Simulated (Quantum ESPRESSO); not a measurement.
# Quantum ESPRESSO run on ZnBr2 (R-3m, 3 atoms in the cell): self-consistent single point

Method: LDA (PZ), GBRV 1.5 ultrasoft (LDA) pseudopotentials (plane waves; Quantum ESPRESSO).

This input was run:

```fortran
&CONTROL
 calculation = 'scf',
 prefix = 'scf',
 outdir = './out',
 pseudo_dir = './',
 tprnfor = .true.,
 tstress = .true.,
/
&SYSTEM
 ibrav = 0,
 nat = 3,
 ntyp = 2,
 ecutwfc = 50,
 ecutrho = 250,
 occupations = 'fixed',
 nbnd = 19,
/
&ELECTRONS
 conv_thr = 1.0d-10,
 mixing_beta = 0.7,
/
ATOMIC_SPECIES
Zn    65.3800  zn_lda_v1.uspp.F.UPF
Br    79.9040  br_lda_v1.4.uspp.F.UPF
ATOMIC_POSITIONS {angstrom}
Zn    0.00000000    0.00000000    0.00000000
Br    0.00000000    0.00000000    5.90159953
Br    0.00000000    0.00000000   16.25820647
K_POINTS {automatic}
7 7 7  0 0 0
CELL_PARAMETERS {angstrom}
   1.91324484     1.10461243     7.38660200
  -1.91324484     1.10461243     7.38660200
   0.00000000    -2.20922485     7.38660200
```

Output, abridged:

```
     Message from routine setup:
     using ibrav=0 with symmetry is DISCOURAGED, use correct ibrav instead
     G-vector sticks info
     --------------------
     sticks:   dense  smooth     PW     G-vecs:    dense   smooth      PW
     Sum        2029    1623    515                42197    30147    5303

     bravais-lattice index     =            0
     lattice parameter (alat)  =      14.5696  a.u.
     unit-cell volume          =     632.0814 (a.u.)^3
     number of atoms/cell      =            3
     number of atomic types    =            2
     number of electrons       =        34.00
     number of Kohn-Sham states=           19
     kinetic-energy cutoff     =      50.0000  Ry
     charge density cutoff     =     250.0000  Ry
     scf convergence threshold =      1.0E-10
     mixing beta               =       0.7000
     number of iterations used =            8  plain     mixing
     Exchange-correlation=  SLA  PZ   NOGX NOGC
                           (   1   1   0   0   0   0   0)

     crystal axes: (cart. coord. in units of alat)
               a(1) = (   0.248154   0.143272   0.958067 )
               a(2) = (  -0.248154   0.143272   0.958067 )
               a(3) = (   0.000000  -0.286544   0.958067 )

     reciprocal axes: (cart. coord. in units 2 pi/alat)
               b(1) = (  2.014876  1.163289  0.347923 )
               b(2) = ( -2.014876  1.163289  0.347923 )
               b(3) = (  0.000000 -2.326578  0.347923 )

     ./zn_lda_v1.uspp.F.UPF
     Pseudo is Ultrasoft, Zval = 20.0
     Using radial grid of  943 points,  6 beta functions with:
     Q(r) pseudized with  8 coefficients,  rinner =    1.100   1.100   1.100
                                                       1.100   1.100

     ./br_lda_v1.4.uspp.F.UPF
     Pseudo is Ultrasoft + core correction, Zval =  7.0
     Using radial grid of  879 points,  6 beta functions with:
     Q(r) pseudized with  8 coefficients,  rinner =    1.100   1.100   1.100
                                                       1.100   1.100

     atomic species   valence    mass     pseudopotential
     Zn               20.00    65.38000     Zn( 1.00)
     Br                7.00    79.90400     Br( 1.00)

     12 Sym. Ops., with inversion, found

   Cartesian axes

     site n.     atom                  positions (alat units)
         1        Zn     tau(   1) = (   0.0000000   0.0000000   0.0000000  )
         2        Br     tau(   2) = (   0.0000000   0.0000000   0.7654573  )
         3        Br     tau(   3) = (   0.0000000   0.0000000   2.1087440  )

     number of k points=    44
                       cart. coord. in units 2pi/alat
        k(    1) = (   0.0000000   0.0000000   0.0000000), wk =   0.0058309
        k(    2) = (   0.0000000  -0.3323683   0.0497032), wk =   0.0349854
        k(    3) = (   0.0000000  -0.6647365   0.0994065), wk =   0.0349854
   [... 41 lines left out ...]

     Dense  grid:    42197 G-vectors     FFT dimensions: (  75,  75,  75)

     Smooth grid:    30147 G-vectors     FFT dimensions: (  72,  72,  72)

     Initial potential from superposition of free atoms

     starting charge      33.9999, renormalised to      34.0000

     Self-consistent Calculation

     iteration #  1     ecut=    50.00 Ry     beta= 0.70
     Davidson diagonalization with overlap
     ethr =  1.00E-02,  avg # of iterations =  3.0

     Threshold (ethr) on eigenvalues was too large:
     Diagonalizing with lowered threshold

     Davidson diagonalization with overlap
     ethr =  2.90E-04,  avg # of iterations =  2.3

     total energy              =    -554.47801301 Ry
     estimated scf accuracy    <       0.09203704 Ry

     iteration #  2     ecut=    50.00 Ry     beta= 0.70
     Davidson diagonalization with overlap
     ethr =  2.71E-04,  avg # of iterations =  2.9

     total energy              =    -554.49477430 Ry
     estimated scf accuracy    <       0.11880952 Ry

     iteration #  3     ecut=    50.00 Ry     beta= 0.70
     Davidson diagonalization with overlap
     ethr =  2.71E-04,  avg # of iterations =  2.0

     total energy              =    -554.51975741 Ry
     estimated scf accuracy    <       0.00132200 Ry

   [... 5 blocks of this kind left out ...]

     iteration #  9     ecut=    50.00 Ry     beta= 0.70
     Davidson diagonalization with overlap
     ethr =  1.96E-11,  avg # of iterations =  2.1

     total energy              =    -554.52002274 Ry
     estimated scf accuracy    <          1.9E-10 Ry

     iteration # 10     ecut=    50.00 Ry     beta= 0.70
     Davidson diagonalization with overlap
     ethr =  5.65E-13,  avg # of iterations =  3.0

     End of self-consistent calculation

          k = 0.0000 0.0000 0.0000 (  3781 PWs)   bands (ev):

  -121.8542 -76.4967 -76.4967 -76.4962 -12.4170 -11.7978  -3.9530  -3.9530
    -3.8856  -3.7017  -3.7017  -1.8937   1.0851   1.3238   1.3238   1.5542
     1.5542   4.5315   6.8913

          k = 0.0000-0.3324 0.0497 (  3751 PWs)   bands (ev):

  -121.8542 -76.4967 -76.4967 -76.4962 -12.3142 -11.7548  -3.9398  -3.9346
    -3.8428  -3.7162  -3.7028  -1.8916   0.4541   1.0010   1.0129   1.1399
     1.5895   5.2471   7.6126

   [... 42 blocks of this kind left out ...]

     highest occupied, lowest unoccupied level (ev):     1.6023    4.5315

!    total energy              =    -554.52002274 Ry
     estimated scf accuracy    <          5.3E-12 Ry

     The total energy is the sum of the following terms:
     one-electron contribution =    -636.57996559 Ry
     hartree contribution      =     324.55493460 Ry
     xc contribution           =     -93.13786070 Ry
     ewald contribution        =    -149.35713105 Ry

     convergence has been achieved in  10 iterations

     Forces acting on atoms (cartesian axes, Ry/au):

     atom    1 type  1   force =     0.00000000    0.00000000    0.00000000
     atom    2 type  2   force =     0.00000000    0.00000000    0.02093776
     atom    3 type  2   force =     0.00000000    0.00000000   -0.02093776

     Total force =     0.029610     Total SCF correction =     0.000000

          total   stress  (Ry/bohr**3)                   (kbar)     P=      -41.19
  -0.00030715   0.00000000   0.00000000          -45.18        0.00        0.00
   0.00000000  -0.00030715   0.00000000            0.00      -45.18        0.00
   0.00000000   0.00000000  -0.00022565            0.00        0.00      -33.19

   JOB DONE.
```

The run converged in 10 iterations.

The starting cell comes from a database of computed structures (which also holds hypothetical and non-ambient phases and stackings), without a prior relaxation at this level. Its lattice was rescaled by a random factor within 2.5 % of one. With a pressure of about -4 GPa the cell is away from its equilibrium volume at this level.

Cost on one core of a shared machine: roughly 2 min.
